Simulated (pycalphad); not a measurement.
Source of the numbers: pycalphad with the COST 507 light-alloy database (1999); pressure 1 atm. The data set is of 1999 and partly superseded. Phase fractions are per mole of atoms.

Problem. Give the equilibrium state of Al-57.9W (at.%) at 2077 °C.

Solution. 
```
T = 2350.00 K, P = 101325 Pa, N = 1 mol of atoms
G = -158038 J/mol, H = 65600 J/mol, S = 95.17 J/(mol K)  (SER reference)
chemical potentials (J/mol): Al -167003, W -151520
phase             fraction      x(Al)       x(W)
LIQUID              0.5552     0.7045     0.2955
BCC_A2              0.4448     0.0671     0.9329
```

Problem. Give the equilibrium state of Al-57.9W (at.%) at 977 °C.

Solution. bcc, fraction 0.548, with 89.1 W at.%; AL4W, fraction 0.452, with 20.0 W at.%.

Database names, with the compositions (at.%) that they take in these runs: AL4W: Al 80 W 20. BCC_A2 is bcc.
